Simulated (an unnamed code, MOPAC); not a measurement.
Gas-phase reaction in SMILES: C(C)(CN)C -> CC(C)C[NH] + H atom (the H-N bond breaks)

Wanted: bond dissociation energy (enthalpy at 298 K), in kcal/mol. Terms: non-relativistic; 6-31G* and kin with 6d, 5d where marked; UHF or UKS for open shells; frozen cores in correlated levels; no dispersion term unless named; no spin-orbit coupling. CBS marks a two-point X^-3 extrapolation of the correlation energy; Hartree-Fock from the larger set. First-principles rows: single points at B3LYP-D3(BJ) geometries (unnamed code), with unscaled harmonic terms from B3LYP/6-31G* (unnamed code) at its own minima. Semi-empirical rows: MOPAC heats of formation at their own minima for 298 K.

```json
[
 {"species": "CC(C)CN", "coefficient": "-1", "E at MP2/6-31G* (unnamed code), Eh": "-213.00918", "E at PBE/def2-TZVPD (unnamed code), Eh": "-213.58030", "H(298 K) - E, kcal/mol": "99.13", "heat of formation at PM6 (MOPAC), kcal/mol": "-19.00"},
 {"species": "CC(C)C[NH]", "coefficient": "+1", "E at MP2/6-31G* (unnamed code), Eh": "-212.35636", "E at PBE/def2-TZVPD (unnamed code), Eh": "-212.91780", "H(298 K) - E, kcal/mol": "89.55", "heat of formation at PM6 (MOPAC), kcal/mol": "18.35"},
 {"species": "H atom", "coefficient": "+1", "E at MP2/6-31G* (unnamed code), Eh": "-0.49823", "E at PBE/def2-TZVPD (unnamed code), Eh": "-0.49962", "H(298 K) - E, kcal/mol": "1.48", "heat of formation at PM6 (MOPAC), kcal/mol": "52.10"}
]
```

Coupled cluster (unnamed code) is a level with limits of its own, used here on species with T1 under 0.025 (0.045 for open shells) and stable references: CCSD(T)/CBS(cc-pVTZ,cc-pVQZ). Value to compare with, CCSD(T)/CBS(cc-pVTZ,cc-pVQZ) (unnamed code): 99.3 kcal/mol. 1 Eh = 627.5095 kcal/mol.

**Question.** Work the quantity out at each level, and compare with CCSD(T)/CBS(cc-pVTZ,cc-pVQZ) (unnamed code).

**Answer.** 
- MP2/6-31G*: the sum of coefficient times E is 0.15459 Eh, or 97.01 kcal/mol; the thermal terms add -8.10. Result: 88.9 kcal/mol. Its difference against CCSD(T)/CBS(cc-pVTZ,cc-pVQZ) (unnamed code) is -10.4 kcal/mol.
- PBE/def2-TZVPD: the sum of coefficient times E is 0.16288 Eh, or 102.21 kcal/mol; the thermal terms add -8.10. Result: 94.1 kcal/mol. Its difference against CCSD(T)/CBS(cc-pVTZ,cc-pVQZ) (unnamed code) is -5.2 kcal/mol.
- PM6: the sum of coefficient times heat of formation is 89.45 kcal/mol; it needs no thermal term. Its difference against CCSD(T)/CBS(cc-pVTZ,cc-pVQZ) (unnamed code) is -9.8 kcal/mol.
